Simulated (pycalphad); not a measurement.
CALPHAD calculation (pycalphad, COST 507 light-alloy database (1999)), 1 atm. The database dates from 1999; later assessments differ in places, in temperatures and in the compounds included. Phase fractions are per mole of atoms. Diffusion is slow at the low end, where real alloys seldom reach equilibrium.

Question: Give the equilibrium state of Al-0.21Fe (at.%) at 500 K.

Answer: 
```
T = 500.00 K, P = 101325 Pa, N = 1 mol of atoms
G = -15810 J/mol, H = 4939 J/mol, S = 41.50 J/(mol K)  (SER reference)
chemical potentials (J/mol): Al -15579, Fe -125612
phase             fraction      x(Al)      x(Fe)
FCC_A1              0.9911     1.0000   5.81e-08
AL13FE4             0.0089     0.7648     0.2352
```

Database names, with the compositions (at.%) that they take in these runs: AL13FE4: Al 76 Fe 24. FCC_A1 is fcc.
